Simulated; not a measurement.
**Habitual settings against a tight run: CaMn2Bi2 (P1, 5 atoms in the cell)**

Self-consistent single point.

```xyz
5
Lattice="4.6264 0.0000 0.0000 -2.3132 4.0066 0.0000 0.0000 0.0000 7.7288" Properties=species:S:1:pos:R:3 pbc="T T T"
Ca    -0.0175     0.0896     0.0833
Mn     2.3388     1.3591     4.7413
Mn     0.0256     2.7161     3.0611
Bi     2.2392     1.2512     1.8787
Bi     0.0403     2.5970     5.6931
```
Moments meant for the start (each program seeds them in its own way; μB, in the order of the atoms Ca Mn Mn Bi Bi): 0.0 4.0 4.0 0.0 0.0.

Method of the run: PBEsol, default PAW files made with PBE (plane waves).

Base settings: basis.ecutwfc = 30.9 Ry; kpoints.mp_grid.grid = 4 4 2; kpoints.mp_grid.shift = 0.5 0.5 0.5; hamiltonian.xc = pbesol; hamiltonian.pseudopotentials = {kind: paw} (the program's default PAW files); magnetization.spin_polarized = true; scf.occupations.method = cold; scf.occupations.width = 0.0073 Ry.

Tight run (finer mesh or higher cutoff; not a proven limit): basis.ecutwfc: 30.9 Ry → 43.4 Ry; kpoints.mp_grid.grid: 4 4 2 → 6 6 3; scf.convergence.dr2_threshold: default (1e-07 eV) → 1e-09 eV; width narrowed by the program to 0.0377 eV. It gave top of the valence band (on the code's own zero) 9.08 eV; gap on the k-point mesh 0.26 eV; pressure -2.83 GPa; largest force (vector length) 1.022 eV/Å; size of the cell's spin moment 0.00 μB.

Quick runs, as changes from the base:
- A: width narrowed by the program to 0.0599 eV
- B: basis.ecutwfc: 30.9 Ry → 15.4 Ry; kpoints.mp_grid.grid: 4 4 2 → 4 4 4; width narrowed by the program to 0.0419 eV
- C: basis.ecutwfc: 30.9 Ry → 15.4 Ry; kpoints.mp_grid.grid: 4 4 2 → 2 2 2; scf.occupations.width: 0.0073 Ry → 0.0367 Ry

Energies are extrapolated to zero smearing width, which holds to low order in the width alone.

Dashes: gap of C, left out as unsure on this mesh or at this smearing.

Gaps are read on each run's own mesh, which may miss the band edges.

The count of work is k-points × plane waves × bands × iterations; it is no time. 

Pressures in the table are the program's without its Pulay estimate, at a fixed set of plane waves; the tight run's value above holds the estimate.

The starting cell comes from a database of computed structures (which also holds hypothetical and non-ambient phases and stackings), without a prior relaxation at this level. Its atoms were displaced at random from the sites of space group no. 164. Spin-orbit coupling is off. The magnetic order is the one reached from the typed start; others were not searched systematically. The program warned that a starting moment was not kept. In the base run, forces exceed 1 eV/Å. The shifted mesh does not hold Γ, so a gap read on it misses any band edge there.

```csv
run,energy less tight (meV/atom),pressure less tight (GPa),largest miss in a force vector (eV/Å),gap on the mesh less tight (eV),count of work / tight
A,-2.8,-0.04,0.021,0.180,0.11
B,5101.1,-153.50,0.402,0.034,0.098
C,5047.1,-153.33,0.365,–,0.012
```

Among the runs at the tight run's level, the energy misses run from 2.8 to 5101.1 meV/atom.

Left out of this page: 3 runs of the series outside the window shown, repeating another row's setting, or not comparable.

Keys are those of the program.
